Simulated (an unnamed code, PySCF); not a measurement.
Ge₂H₅, SMILES [GeH2][GeH3] (connectivity only; charge and spin as stated), charge +1, multiplicity 1. Atoms are numbered in the order given.

```xyz
7

Ge     1.2611    -0.1338     0.0064
Ge    -1.2088     0.1333    -0.0437
H      2.2549     0.9940     0.3337
H      2.0008    -1.4617    -0.2301
H     -1.5284    -0.1713     1.4230
H     -1.4185     1.5873    -0.4505
H     -1.6789    -0.9299    -1.0299
```
Charge +1, spin multiplicity 1.

The structure is a stationary point at B3LYP-D3(BJ)/def2-TZVP. The multiplicity is an assumed one; other spin states were not compared. The isomer is the one that the SMILES or the coordinates give; other isomers of the formula were not compared.

Two levels are set side by side: PBE-D3(BJ)/def2-TZVP (unnamed code) and B3LYP-D3(BJ)/def2-TZVP (unnamed code). Each level has its own optimised geometry; the coordinates shown are those of the second. Frequencies come from the Hessian of PySCF at each geometry. Differences are taken from unrounded values.

```json
[
 {"quantity": "mean bond length (Å)", "B3LYP-D3(BJ)": "1.690"},
 {"quantity": "bond Ge1–Ge2 (Å)", "B3LYP-D3(BJ)": "2.485"},
 {"quantity": "bond Ge1–H3 (Å)", "B3LYP-D3(BJ)": "1.538"},
 {"quantity": "bond Ge1–H4 (Å)", "B3LYP-D3(BJ)": "1.538"},
 {"quantity": "bond Ge2–H5 (Å)", "B3LYP-D3(BJ)": "1.532"},
 {"quantity": "bond Ge2–H6 (Å)", "B3LYP-D3(BJ)": "1.524"},
 {"quantity": "bond Ge2–H7 (Å)", "B3LYP-D3(BJ)": "1.524"},
 {"quantity": "highest harmonic wavenumber (cm⁻¹)", "B3LYP-D3(BJ)": "2217"},
 {"quantity": "mean harmonic wavenumber (cm⁻¹)", "B3LYP-D3(BJ)": "1085"},
 {"quantity": "zero-point energy (kcal/mol)", "B3LYP-D3(BJ)": "23.27"}
]
```

**Question.** What does PBE-D3(BJ) give, and how far is it from B3LYP-D3(BJ)? (Estimate from the structure and the level; the computed values follow.)

**Answer.** 
```
quantity                            PBE-D3(BJ)  PBE-D3(BJ) minus B3LYP-D3(BJ)
----------------------------------  ----------  -----------------------------
mean bond length (Å)                     1.696                          0.005
bond Ge1–Ge2 (Å)                         2.466                         -0.019
bond Ge1–H3 (Å)                          1.548                          0.010
bond Ge1–H4 (Å)                          1.548                          0.010
bond Ge2–H5 (Å)                          1.544                          0.013
bond Ge2–H6 (Å)                          1.533                          0.009
bond Ge2–H7 (Å)                          1.533                          0.009
highest harmonic wavenumber (cm⁻¹)        2166                            -50
mean harmonic wavenumber (cm⁻¹)           1052                            -33
zero-point energy (kcal/mol)             22.56                          -0.71
```

GGA bonds tend to be longer and softer than those of functionals with exact exchange. Differences between two approximate levels are no errors against the true value.
